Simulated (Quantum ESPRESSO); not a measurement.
**Electric field gradients in Li3PO4**

```xyz
16
Lattice="6.0575 0.0000 0.0000 0.0000 5.2020 0.0000 0.0000 0.0000 4.8134" Properties=species:S:1:pos:R:3 pbc="T T T"
Li     0.0000     4.3808     2.4535
Li     3.0287     0.8212     0.0468
Li     1.5236     1.7048     2.4503
Li     1.5051     3.4972     0.0436
Li     4.5338     1.7048     2.4503
Li     4.5524     3.4972     0.0436
P      3.0287     4.2939     2.4114
P      0.0000     0.9081     0.0047
O      4.7933     1.6293     0.5196
O      4.2929     3.5727     2.9263
O      1.2642     1.6293     0.5196
O      1.7645     3.5727     2.9263
O      3.0287     0.5539     2.9028
O      0.0000     4.6481     0.4961
O      3.0287     4.2647     0.8719
O      0.0000     0.9373     3.2786
```
The cell comes from the Materials Project (a computed structure). It is Li3PO4 in Pmn2₁; whether this form has been observed was not checked. Stability against distortions was not tested. Forces on the atoms reach 0.71 eV/Å at this level.

Computed: field gradients by a PBE PAW density (pw.x of a modified build of Quantum ESPRESSO, JTH datasets) with the all-electron reconstruction of Petrilli and co-workers, 22.5 Ha, k-mesh 4×5×5 through Γ.

```csv
site,site symmetry,Vzz (10²¹ V/m²),η_Q,∣C_Q∣ (MHz)
"Li1 (atoms 1, 2)",m,under 0.2,–,under 0.19 (⁷Li)
"Li2 (atoms 3, 4, 5, 6)",1,under 0.2,–,under 0.19 (⁷Li)
"P (atoms 7, 8)",m,under 0.2,–,–
"O1 (atoms 9, 10, 11, 12)",1,8.38,0.02,5.19 (¹⁷O)
"O2 (atoms 13, 14)",m,8.47,0.12,5.24 (¹⁷O)
"O3 (atoms 15, 16)",m,8.41,0.10,5.20 (¹⁷O)
```

Quadrupole moments taken as inputs (sizes, barn, from the tables of PySCF and pymatgen): ⁷Li 0.0401, ¹⁷O 0.0256.

Principal values are ordered |Vxx| ≤ |Vyy| ≤ |Vzz|, η = (Vxx − Vyy)/Vzz, and C_Q = eQVzz/h is given by its size. Cores are frozen. Against all-electron runs on small test molecules, this scheme's |Vzz| missed by −2 to +6 % on O.
